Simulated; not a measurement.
## Sensitivity of the G0W0 gap of Ta2O5 (Pmmm)

Aim: change settings of a G0W0 run on Ta2O5 (Pmmm) and see what moves.

Program: an electronic-structure code. Level of theory: G0W0 on LDA, plane waves, PAW. Results are calculated unless marked as measured.

### 1. The structure

The structure is orthorhombic, space group Pmmm (No. 47). The conventional cell has a = 3.677 Å, b = 3.897 Å, c = 6.217 Å, α = 90.00°, β = 90.00°, γ = 90.00°. Ta has 6 O at 1.95 to 2.15 Å nearest. Nearest to Ta lie 6 O at 1.84 to 2.00 Å. Nearest to O lie 3 Ta at 2.00 to 2.15 Å. Nearest to O lie 2 Ta at 1.95 Å. Nearest to O lie 2 Ta at 1.84 Å. Nearest to O lie 2 Ta at 1.95 Å. Farther neighbours and most contacts between anions are not listed.

Geometry: measured cell, ions relaxed with LDA. The runs that relaxed it are not among those shown. Spin-orbit coupling is left out unless a step names it. The default PAW set here is soft_2. Its files were made with PBE.

### 2. The base run: 4×4×2 mesh, 327 empty bands, screening to 138 eV

G0W0 replaces the xc potential by the self-energy, built once from these orbitals. Only a window of levels is corrected, while the sums run over the empty bands that the input names.

input.yaml

```yaml
crystal:
  lattice:
    - [3.677, 0.0, 0.0]
    - [0.0, 3.897, 0.0]
    - [0.0, 0.0, 6.217]
  atoms:
    - { symbol: Ta, position: [0.5, 0.0, 0.5] }
    - { symbol: Ta, position: [0.0, 0.0, 0.0] }
    - { symbol: O, position: [0.0, 0.0, 0.3219194705] }
    - { symbol: O, position: [0.0, 0.0, 0.6780805295] }
    - { symbol: O, position: [0.5, 0.5, 0.5] }
    - { symbol: O, position: [0.5, 0.0, 0.0] }
    - { symbol: O, position: [0.0, 0.5, 0.0] }
kpoints:
  mp_grid: { grid: [4, 4, 2] }
hamiltonian:
  xc: lda
scf:
  occupations: { method: fixed }
gw:
  n_empty_bands: 327
  ecut_chi: 138
  qp_bands: [v2, c2]
  qp_kpoints: band_edges
  screening: { model: contour_deformation }
```

Started as:

```console
$ dft run input.yaml --threads 3 --pin off --max-ram 92160MiB --backend cuda --events-out ev --progress --plain --runs-dir out --devices 1 --max-vram 13GiB  # rebuilt from the run's record
```

Numbers of over 12 decimals in the logs are rounded to 6 here.

Log:

```text
GPUs: using 1 of 1 available (devices: 1).
Engine: dft, x86_64-unknown-linux-gnu
Pseudopotentials: kind: paw
Pseudopotential: Ta, paw, valence charge 13, recommended cutoff 420 eV (normal), Ta.paw
Pseudopotential: O, paw, valence charge 6, recommended cutoff 420 eV (normal), O.paw
Functional definition: SPW92
  exchange = slater_x
  correlation = pw_c
device memory: the entry about to start is reckoned to put 1.3 GiB on a device that reports 36.6 GiB free (of which the cap on the GPU budget leaves the run 13.0 GiB)
GPU FFT provider: cuFFT
GPU libraries: cuBLAS 13.8.2, cuFFT 12.4.0, cuSOLVER 12.3.4
Crystal: 7 atoms, lattice volume = 89.085 Å³
Basis set: ecut = 420 eV, 1749 PW (Γ)
Bands: 35, of which v1, the nominal top of the filled ones, is band 28 counted from 1 (27 counted from 0)
Symmetry: 8 space group operations
Space group: Pmmm (ITA 47), of the structure as read, at distance tolerance 4.5e-5 Å
k-points: 18 of 32
Non-local potential: Ta, projectors of the file, l = 0: 3, l = 1: 2, l = 2: 2, l = 3: 1
Non-local potential: O, projectors of the file, l = 0: 2, l = 1: 2, l = 2: 1
PAW form: soft (Blöchl's): semilocal exchange-correlation on the pseudo side does not see the compensation charge
PAW frozen core: Ta, regenerated for the run's functional, and the local potential with it (the file was generated under x = pbe(κ = 0.804, μ = 0.219515), c = pbe(β = 0.066725))
PAW frozen core: O, regenerated for the run's functional, and the local potential with it (the file was generated under x = pbe(κ = 0.804, μ = 0.219515), c = pbe(β = 0.066725))
PAW one-centre angular grid: Ta, 590 points (default); XC on 64 Gauss nodes
PAW one-centre angular grid: O, 110 points (default); XC on 64 Gauss nodes
Initial density: superposition of atomic densities (neutral atoms: chi_scale 0, normalization atom), corrected by the library's trained network
Initial wavefunctions: pseudopotential atomic-orbital guess
GPU buffer pool allocated for 30375 grid points (all kernels)
GPU transforms: local potential and band sums: pruned to the plane-wave sphere, on 25×27×45
Functional: x = slater, c = lda
SCF iter   1: F=—  HF=-22146.571619 eV  |F-HF|=—  |Δ(HF+E_count)|=         —  Δρ=1.67e-2  dr2=2.10e-1  ethr=1.77e-3  ⟨swp⟩=4.5  Hψ=2341  notcnv=0  defer=83
preconditioner: auto → Resta (q_TF=auto, 2.525 Å⁻¹)  ε∞=6.6  [insulator: Δε(μ)=0.160 eV  Ē_g=10.559 eV  n_scr=20 (ndim 8)  ℏωp=24.9 eV  f_vac=0.093  ε∞_Penn≈6.6]
SCF iter   2: F=—  HF=-22146.526354 eV  |F-HF|=—  |Δ(HF+E_count)|=   4.53e-2  Δρ=5.82e-3  dr2=2.50e-2  ethr=3.74e-4  ⟨swp⟩=2.0  Hψ=1088  notcnv=0  defer=89
SCF iter   3: F=—  HF=-22146.521579 eV  |F-HF|=—  |Δ(HF+E_count)|=   4.78e-3  Δρ=2.91e-3  dr2=6.85e-3  ethr=4.46e-5  ⟨swp⟩=2.0  Hψ=939  notcnv=0  defer=90
[...]
gw.qp_kpoints: band_edges: 12 of 18 stored k-points solved, in 1 pass; an edge of the gap read off the rows below is read off those points alone
    valence top: of the k-points left out ik 11 came nearest to being solved in a further pass, in band 28 (counted from 1, as in the quasiparticle table): it holds the edge there only if its correction is more favourable than any solved in that band by at least 0.549 eV; those differ by 0.182 eV
    conduction bottom: of the k-points left out ik 15 came nearest to being solved in a further pass, in band 29 (counted from 1, as in the quasiparticle table): it holds the edge there only if its correction is more favourable than any solved in that band by at least 0.605 eV; those differ by 0.084 eV
  `?` marks the rows in doubt; gw_qp.tsv's column doubts and the gw_qp event give each row's grounds
    ik  band        ε_KS         Σx   Σc(E_QP)       V_xc       Z   E_QP_lin       E_QP  E_QP is
     0    27      7.9688   -26.0770     4.5272   -21.3589  0.6791     7.7664     7.7780  root ?
     0    28      8.1581   -26.2236     4.7790   -21.1259  0.6650     7.8963     7.8394  root ?
     0    29      9.1120   -11.1425    -5.4439   -17.4290  0.7200     9.9365     9.9546  root
     0    30      9.5569   -13.4250    -4.9632   -19.3005  0.7353    10.4432    10.4691  root
     1    27      7.9392   -27.6910     4.6164   -22.7219  0.6945     7.6286     7.5865  root
     1    28      8.1535   -26.2239     4.7837   -21.1212  0.6647     7.8911     7.8346  root ?
     1    29      9.5757   -13.4457    -4.9991   -19.3595  0.7345    10.4653    10.4905  root
     1    30     10.0283   -13.2402    -5.4267   -19.5239  0.6869    10.8524    10.8852  root
     2    27      7.5240   -26.7143     4.6393   -21.8848  0.6805     7.3231     7.3338  root ?
     2    28      7.8503   -25.6762     4.5227   -20.9611  0.6798     7.6533     7.6580  root ?
     2    29      9.2552   -11.1706    -5.5381   -17.5588  0.7159    10.0852    10.1054  root
     2    30     10.9106   -13.3289    -5.2452   -19.6310  0.7383    11.9251    11.9675  root
     4    27      7.5945   -27.3834     4.6308   -22.5721  0.6954     7.4039     7.4140  root
     4    28      8.0416   -25.8706     4.7066   -20.9843  0.6749     7.8522     7.8619  root ?
[...]
6    28      7.8851   -25.5463     4.5204   -20.8253  0.6747     7.6651     7.6845  root ?
[...]
8    27      7.8850   -25.4195     4.4550   -20.6629  0.6606     7.6819     7.5834  root ?
[...]
14    28      8.1803   -25.0362     4.6400   -20.1705  0.6506     7.9354     7.9546  root ?
[...]
16    27      7.9772   -25.6772     4.7066   -20.7772  0.6692     7.7692     7.7839  root ?
    16    28      8.8138   -26.3916     4.8231   -21.3636  0.6756     8.5919     8.6088  root ?
[...]
16    30     12.1513   -15.2780    -5.5624   -21.7672  0.6666    13.0512    13.0782  root
    17    27      7.9257   -25.9735     4.7289   -21.0735  0.6726     7.7454     7.7546  root
    17    28      8.8144   -26.4033     4.8333   -21.3645  0.6755     8.5919     8.6090  root ?
    17    29      9.6567   -12.7245    -5.9415   -19.5834  0.6907    10.5409    10.5741  root
    17    30     12.0799   -15.9679    -5.2371   -22.2339  0.7123    13.0707    13.1088  root
[key lines of the parts left out:]
SCF converged after 9 iterations
Free energy (F): -22146.519654 eV
Fermi energy:    8.814416 eV
```

Run time: 25 s. Hardware: 1 × NVIDIA H100 80GB HBM3 (shared by 6 runs) with 3 threads of AMD EPYC 7R13 (Zen 3), shared host; peak memory 1.6 GiB; 48 s of CPU time.

This step gave:

| Property | Result |
| --- | --- |
| bands summed | 355 |
| RPA ε∞ on this mesh (eigenvalues) | 6.911, 7.462, 12.26 |
| plane waves in the screening matrix | 327 |
| q-points in the mesh | 32 |
| G0W0 gap on the mesh | 1.237 eV |
| k of the valence top | -0.5, -0.5, -0.5 |
| k of the conduction bottom | -0.5, 0, 0 |
| starting gap on the mesh | 0.1965 eV |
| Z at the valence top | 0.6755 |
| Z at the conduction bottom | 0.7317 |
| least direct G0W0 gap on the computed points | 1.399 eV |

The gap on the mesh goes from 0.20 eV to 1.24 eV, a correction of +1.04 eV. The program marks an edge row as in doubt. Between the two edge states, bare exchange in place of the xc potential would open the gap by 10.71 eV, and correlation takes back 9.67 eV.

### 3. Variant: fewer bands

Changes to input.yaml since step 2:

```diff
@@ -20,4 +20,4 @@
 gw:
-  n_empty_bands: 327
-  ecut_chi: 138
+  n_empty_bands: 101
+  ecut_chi: 60
   qp_bands: [v2, c2]
```

Log:

```text
GPUs: using 1 of 1 available (devices: 1).
[...]
GPU FFT provider: cuFFT
GPU libraries: cuBLAS 13.8.2, cuFFT 12.4.0, cuSOLVER 12.3.4
Crystal: 7 atoms, lattice volume = 89.085 Å³
Basis set: ecut = 420 eV, 1749 PW (Γ)
Bands: 35, of which v1, the nominal top of the filled ones, is band 28 counted from 1 (27 counted from 0)
Symmetry: 8 space group operations
[...]
k-points: 18 of 32
[...]
GPU buffer pool allocated for 30375 grid points (all kernels)
[...]
SCF iter   1: F=—  HF=-22146.571619 eV  |F-HF|=—  |Δ(HF+E_count)|=         —  Δρ=1.67e-2  dr2=2.10e-1  ethr=1.77e-3  ⟨swp⟩=4.5  Hψ=2341  notcnv=0  defer=83
[...]
SCF iter   9: F=-22146.519654 eV  HF=-22146.519654 eV  |F-HF|=1.66e-8  |Δ(HF+E_count)|=   4.87e-8  Δρ=6.19e-6  dr2=3.02e-8  ethr=1.79e-10  ⟨swp⟩=8.4  Hψ=1805  notcnv=0
SCF 1 converged in 9 iterations: F = -22146.519654 eV  dr2 = 3.02e-8
[...]
NSCF: frozen V_eff on 18 k-points
[...]
G₀W₀ screening: q 1/18
[... further progress lines ...]
[...]
SCF converged after 9 iterations
Free energy (F): -22146.519654 eV
[...]
Internal energy: -22146.519654 eV  (E = F + TS)
E sigma→0 (E₀):  -22146.519654 eV
Fermi energy:    8.814416 eV
[...]
--- Band table (eV; the first three rows and the last of 18) ---
  k-point 0: bands = [... 24 lower, 7.2917, 7.9656, 7.9688, 8.1581, 9.1120, 9.5569, 9.9753, 10.8821, ... 3 higher]
  k-point 1: bands = [... 24 lower, 6.7558, 7.5122, 7.9392, 8.1535, 9.5757, 10.0283, 10.2940, 11.0196, ... 3 higher]
  k-point 2: bands = [... 24 lower, 6.6767, 7.3119, 7.5240, 7.8503, 9.2552, 10.9106, 11.1592, 11.3031, ... 3 higher]
  k-point 17: bands = [... 24 lower, 5.6191, 6.3423, 7.9257, 8.8144, 9.6567, 12.0799, 12.1922, 13.0167, ... 3 higher]
[...]
0    27      7.9688   -26.0770     4.8576   -21.3589  0.6864     8.1051     8.1083  root
     0    28      8.1581   -26.2236     5.1331   -21.1259  0.6757     8.1931     8.1934  root
     0    29      9.1120   -11.1425    -5.1933   -17.4290  0.7251    10.1895    10.2052  root
     0    30      9.5569   -13.4250    -4.6197   -19.3005  0.7413    10.7946    10.8127  root
     1    27      7.9392   -27.6910     5.0459   -22.7219  0.7003     8.0151     8.0160  root
     1    28      8.1535   -26.2239     5.1372   -21.1212  0.6754     8.1877     8.1880  root
     1    29      9.5757   -13.4457    -4.6549   -19.3595  0.7404    10.8176    10.8346  root
     1    30     10.0283   -13.2402    -5.1222   -19.5239  0.6951    11.1574    11.1898  root
[...]
17    27      7.9257   -25.9735     5.0268   -21.0735  0.6816     8.0501     8.0526  root
    17    28      8.8144   -26.4033     5.1332   -21.3645  0.6858     8.9074     8.9088  root
    17    29      9.6567   -12.7245    -5.6387   -19.5834  0.6980    10.8505    10.8770  root
    17    30     12.0799   -15.9679    -4.9104   -22.2339  0.7201    13.4071    13.4355  root
```

The job ended after 13 s (1 × NVIDIA H100 80GB HBM3 (shared by 6 runs) with 3 threads; peak memory 1.1 GiB; 26 s of CPU time).

Against the base:

```tsv
setting	base	variant
empty bands	327	101
screening cutoff (eV)	138	60
```

```tsv
quantity	variant	base
starting gap on the mesh	0.196	0.196
G0W0 gap on the mesh	1.245	1.237
least direct G0W0 gap on the computed points	1.384	1.399
Z at the valence top	0.686	0.675
Z at the conduction bottom	0.738	0.732
```

### 4. Variant: static remainder

This step: G0W0 on LDA, plane waves, norm-conserving pseudopotentials.

Changes to input.yaml since step 3:

```diff
@@ -17,2 +17,3 @@
   xc: lda
+  pseudopotentials: { kind: nc }
 scf:
@@ -20,4 +21,4 @@
 gw:
-  n_empty_bands: 101
-  ecut_chi: 60
+  n_empty_bands: 94
+  ecut_chi: 100
   qp_bands: [v2, c2]
@@ -25 +26,2 @@
   screening: { model: contour_deformation }
+  static_remainder: true
```

Log:

```text
Warning: gw takes pair_densities: pseudo, which can misplace gaps by tens of per cent, since gw.static_remainder lacks the terms of the atoms
GPUs: using 1 of 1 available (devices: 1).
[...]
GPU FFT provider: cuFFT
GPU libraries: cuBLAS 13.8.2, cuFFT 12.4.0, cuSOLVER 12.3.4
Crystal: 7 atoms, lattice volume = 89.085 Å³
Basis set: ecut = 1142.878222 eV, 7815 PW (Γ)
Bands: 35, of which v1, the nominal top of the filled ones, is band 28 counted from 1 (27 counted from 0)
Symmetry: 8 space group operations
[...]
k-points: 18 of 32
[...]
GPU buffer pool allocated for 145800 grid points (all kernels)
[...]
SCF iter   1: F=—  HF=-5801.442144 eV  |F-HF|=—  |Δ(HF+E_count)|=         —  Δρ=8.12e-2  dr2=5.95e0  ethr=3.10e-3  ⟨swp⟩=4.9  Hψ=2509  notcnv=0  defer=76
[...]
SCF iter  11: F=-5799.576235 eV  HF=-5799.576235 eV  |F-HF|=6.02e-9  |Δ(HF+E_count)|=   1.18e-7  Δρ=5.60e-6  dr2=2.31e-8  ethr=1.79e-10  ⟨swp⟩=9.5  Hψ=2528  notcnv=0
SCF 1 converged in 11 iterations: F = -5799.576235 eV  dr2 = 2.31e-8
[...]
G₀W₀ screening: q 1/18
[... further progress lines ...]
[...]
SCF converged after 11 iterations
Free energy (F): -5799.576235 eV
[...]
Internal energy: -5799.576235 eV  (E = F + TS)
E sigma→0 (E₀):  -5799.576235 eV
Fermi energy:    8.722869 eV
[...]
--- Band table (eV; the first three rows and the last of 18) ---
  k-point 0: bands = [... 24 lower, 7.1851, 7.8294, 7.8571, 8.0485, 9.0395, 9.4731, 9.8960, 10.8066, ... 3 higher]
  k-point 1: bands = [... 24 lower, 6.6190, 7.4205, 7.8032, 8.0441, 9.4918, 9.9468, 10.2094, 10.9420, ... 3 higher]
  k-point 2: bands = [... 24 lower, 6.5704, 7.1805, 7.4089, 7.7503, 9.1825, 10.8353, 11.0709, 11.2187, ... 3 higher]
  k-point 17: bands = [... 24 lower, 5.5405, 6.2516, 7.8352, 8.7229, 9.5854, 12.0005, 12.1062, 12.9290, ... 3 higher]
[...]
static-remainder magnitude (band-truncation diagnostic): 1.3370 eV
[...]
0    27      7.8571   -24.9751     4.5134   -19.9056  0.6880     7.3247     7.3009  root
     0    28      8.0485   -25.0782     4.8589   -19.6548  0.6752     7.4835     7.4840  root
     0    29      9.0395    -7.9340    -5.5441   -14.1651  0.7289     9.7133     9.7266  root
     0    30      9.4731    -9.5966    -5.1054   -15.5217  0.7448    10.2772    10.2929  root
     1    27      7.8032   -26.0182     4.6506   -20.6791  0.7048     7.1196     7.1147  root
     1    28      8.0441   -25.0774     4.8633   -19.6492  0.6752     7.4783     7.4791  root
     1    29      9.4918    -9.5915    -5.1420   -15.5543  0.7434    10.2969    10.3126  root
     1    30      9.9468    -9.7764    -5.5383   -15.9542  0.6972    10.5734    10.5862  root
[...]
17    27      7.8352   -25.0489     4.7019   -19.8201  0.6837     7.3300     7.3083  root
    17    28      8.7229   -25.5124     4.8158   -20.1302  0.6870     8.1658     8.1565  root
    17    29      9.5854    -8.8776    -6.0867   -15.7182  0.7026    10.3298    10.3394  root
    17    30     12.0005   -11.4331    -5.4225   -17.6606  0.7222    12.7881    12.8054  root
```

Elapsed: 17 s, on 1 × NVIDIA H100 80GB HBM3 (shared by 6 runs) with 3 threads; peak memory 1.4 GiB.

Against the base:

```tsv
setting	base	variant
files	default PAW	norm-conserving
empty bands	327	94
screening cutoff (eV)	138	100
static remainder	-	true
```

```tsv
quantity	variant	base
starting gap on the mesh	0.210	0.196
G0W0 gap on the mesh	1.531	1.237
least direct G0W0 gap on the computed points	1.652	1.399
Z at the valence top	0.687	0.675
Z at the conduction bottom	0.741	0.732
```

### 5. What came out

- base: 1.24 eV, 25 s
- fewer bands: 1.24 eV, 13 s
- static remainder: 1.53 eV, 17 s

**Reading.** Fewer bands: the gap moves by +0.01 eV; such settings are too crude to quote. The variant differs from the base in empty bands and screening cutoff together, so the change can't be laid to one of them. Static remainder: the gap moves by +0.29 eV (the plane-wave cutoff goes from 420 to 1142.88 eV); such settings are too crude to quote. The variant differs from the base in files, empty bands, screening cutoff and static remainder together, so the change can't be laid to one of them. This option needs pseudo pair densities, which the log warns can misplace gaps. All runs here use a coarse mesh and modest cutoffs; they test settings and are not final values. The 4×4×2 mesh is coarse for this cell (its supercell is 12 Å along the shortest edge). The RPA ε∞ on it, from the LDA start, is 6.91, 7.46 and 12.26; such meshes misread the long-range screening, most where the gap is narrow. The many-body steps are scalar-relativistic: spin-orbit coupling is not in them. The program marks a band-edge row as in doubt, so the gap is less sure than its digits.

[Paths, hosts, dates, memory and timing lines, banners, echoed tables and standing remarks are left out of the program output.]

[Logs are printed without paths, hosts, clocks, repeated set-up lines and the standing remarks that a program may print on its own settings, such as how far it seeks lower states.]

[Runs of the session that timed out or met a known fault of the program may be left out.]

[Cells called generated may have been cut or substituted from an entry of the Crystallography Open Database or the Materials Project.]

[Hosts, paths, dates, database ids (printed as entryN), source tags and the programs' standing remarks are cut or masked in the printed files.]
